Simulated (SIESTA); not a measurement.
Input and output of a self-consistent single point for CdS (P3m1, 4 atoms in the cell) (SIESTA).

Method of the run: GGA PBEsol, numerical atomic orbitals DZP, PseudoDojo PBEsol standard norm-conserving potentials (rewritten from UPF to PSML) (SIESTA).

The change in words: lattice scaled by 0.98; kgrid.MonkhorstPack: 6 6 3 → 8 8 4. Reference geometry:
```xyz
4
Lattice="2.0762 -3.5961 0.0000 2.0762 3.5961 0.0000 0.0000 0.0000 6.7402" Properties=species:S:1:pos:R:3 pbc="T T T"
Cd     2.0762    -1.1987     3.4201
Cd     2.0762     1.1987     0.0000
S      2.0762    -1.1987     5.9111
S      2.0762     1.1987     2.5410
```

Reference input (self-consistent single point, DFT, GGA PBEsol, numerical atomic orbitals DZP, PseudoDojo PBEsol standard norm-conserving potentials (rewritten from UPF to PSML)): XC.functional = GGA; XC.authors = PBEsol; potentials = PseudoDojo PBEsol standard; PAO.BasisSize = DZP; PAO.EnergyShift = 0.005 Ry; MeshCutoff = 300 Ry; kgrid.MonkhorstPack = 6 6 3; OccupationFunction = FD; ElectronicTemperature = 232.09 K; MaxSCFIterations = 150; SCF.Mixer.Method = Broyden; SCF.Mixer.Weight = 0.1. This run's input differs from it in these lines:

```diff
@@ -12,5 +12,5 @@
 %block LatticeVectors
-     2.076210000   -3.596101000    0.000000000
-     2.076210000    3.596101000    0.000000000
-     0.000000000    0.000000000    6.740160000
+     2.034686000   -3.524179000    0.000000000
+     2.034686000    3.524179000    0.000000000
+     0.000000000    0.000000000    6.605357000
 %endblock LatticeVectors
@@ -30,5 +30,5 @@
 %block kgrid.MonkhorstPack
-    6   0   0  0.0
-    0   6   0  0.0
-    0   0   3  0.0
+    8   0   0  0.0
+    0   8   0  0.0
+    0   0   4  0.0
 %endblock kgrid.MonkhorstPack
```

The program printed (abridged):

```
        iscf     Eharris(eV)        E_KS(eV)     FreeEng(eV)     dDmax    Ef(eV) dHmax(eV)
   scf:    1   -10115.165481   -10130.911633   -10130.911633  1.598087 -3.458698  9.854060
   scf:    2   -10134.711476   -10132.902799   -10132.902799  0.098404 -4.013843  7.349875
   scf:    3   -10136.274325   -10135.248403   -10135.248403  0.272237 -3.518584  0.487244
   scf:    4   -10135.251424   -10135.250030   -10135.250030  0.004163 -3.547083  0.394018
   scf:    5   -10135.255469   -10135.253702   -10135.253702  0.015284 -3.619865  0.250663
   [... 2 lines left out ...]
   scf:    8   -10135.255651   -10135.255464   -10135.255464  0.001454 -3.734078  0.084856
   scf:    9   -10135.255828   -10135.255673   -10135.255673  0.002599 -3.720004  0.028618
   scf:   10   -10135.255714   -10135.255701   -10135.255701  0.001377 -3.713183  0.001355
   scf:   11   -10135.255701   -10135.255701   -10135.255701  0.000062 -3.713558  0.000751
SCF Convergence by DM+H criterion
max |DM_out - DM_in|         :     0.0000617060
max |H_out - H_in|      (eV) :     0.0007505547
SCF cycle converged after 11 iterations

Using DM_out to compute the final energy and forces

siesta: E_KS(eV) =           -10135.2557

siesta: E_KS - E_eggbox =    -10135.2557

siesta: Atomic forces (eV/Ang):
     1    0.000000   -0.000018   -0.447683
     2    0.000000    0.000016    0.094015
     3   -0.000000    0.000006    0.274274
     4   -0.000000   -0.000004    0.068780
   Tot    0.000000    0.000001   -0.010613
   Max    0.447683
   Res    0.155246    sqrt( Sum f_i^2 / 3N )
   Max    0.447683    constrained

Stress tensor Voigt[x,y,z,yz,xz,xy] (kbar):      -21.96      -22.11      -35.55        0.00       -0.00        0.00
(Free)E + p*V (eV/cell)   -10133.6867
   [... lines left out ...]
siesta: FreeEng =    -10135.255701
   [... lines left out ...]
siesta:    -0.013704    0.000000    0.000000
siesta:     0.000000   -0.013798    0.000000
siesta:    -0.000000    0.000000   -0.022188

siesta: Cell volume =         94.728715 Ang**3

siesta: Pressure (static):
siesta:                Solid            Molecule  Units
siesta:           0.00018040          0.00016926  Ry/Bohr**3
siesta:           0.01656318          0.01554085  eV/Ang**3
siesta:          26.53713358         24.89918939  kBar
```

The run converged in 11 iterations. Against the reference run the free energy rises by 3.4 meV/atom, the pressure goes from -1.50 to 2.65 GPa, the largest force goes from 0.385 to 0.448 eV/Å and the gap on the mesh goes from 1.281 to 1.453 eV.

The starting cell has typed, rounded lattice constants, without a prior relaxation at this level. Its lattice was rescaled by up to half a per cent. One atom was moved a little off its site on purpose. For this run, on top of that: lattice scaled by 0.98. Values carry the incompleteness of an atom-centred basis.
